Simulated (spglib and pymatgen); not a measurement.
Space group I4/mmm (No. 139); a = 3.8106 Å, b = 3.8106 Å, c = 7.8244 Å, α = 90.00°, β = 90.00°, γ = 90.00°

```tsv
atom	site	symmetry	x	y	z
Cu	2a	4/mmm	0.0000	0.0000	0.0000
Pd	4d	-4m2	0.0000	0.5000	0.2500
Pd	2b	4/mmm	0.0000	0.0000	0.5000
```

How many optical modes are there at Γ, of which symmetry, and which show in IR and Raman spectra?

Point group 4/mmm, 4 atoms in the primitive cell, 12 modes. Γ = B1g + Eg + 3A2u + 3Eu. Acoustic: A2u + Eu. IR active: 2A2u + 2Eu. Raman active: B1g + Eg. Silent: none. (Labels as in phonopy's character tables, standard setting.)

Coordinates from mp-1184119 of the Materials Project (computed, not measured). By spglib and pymatgen, symprec 0.01 Å.
